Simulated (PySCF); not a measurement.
Gas-phase reaction: 2 GeF2 + 6 H + Ge2H6 → 4 GeH3F

Computed with PySCF and rigid-rotor harmonic-oscillator thermochemistry at 1 bar. † marks an energy on the PBE0/def2-TZVP geometry and frequencies; other levels use their own. MP2 and CCSD(T) freeze the core. Open shells (unrestricted): H (multiplicity 2); the rest are closed-shell singlets. Ge: all electrons, no relativistic terms. MP2 isn't extrapolated to the basis-set limit. CCSD(T) isn't extrapolated to the basis-set limit.

```
level                ΔH°(298 K), kJ
-------------------  --------------
CCSD(T)/def2-SVP†             -1302
CCSD(T)/def2-TZVPP†           -1345
M06-2X/def2-TZVP†               [?]
MP2/def2-SVP†                 -1248
PBE0/def2-TZVP                  [?]
ωB97M-V/def2-TZVP†              [?]
ωB97X-V/def2-TZVP†            -1328
```

### Question
Some entries are withheld; supply them.

### Answer

- M06-2X/def2-TZVP†, ΔH°(298 K), kJ: -1329
- PBE0/def2-TZVP, ΔH°(298 K), kJ: -1277
- ωB97M-V/def2-TZVP†, ΔH°(298 K), kJ: -1301
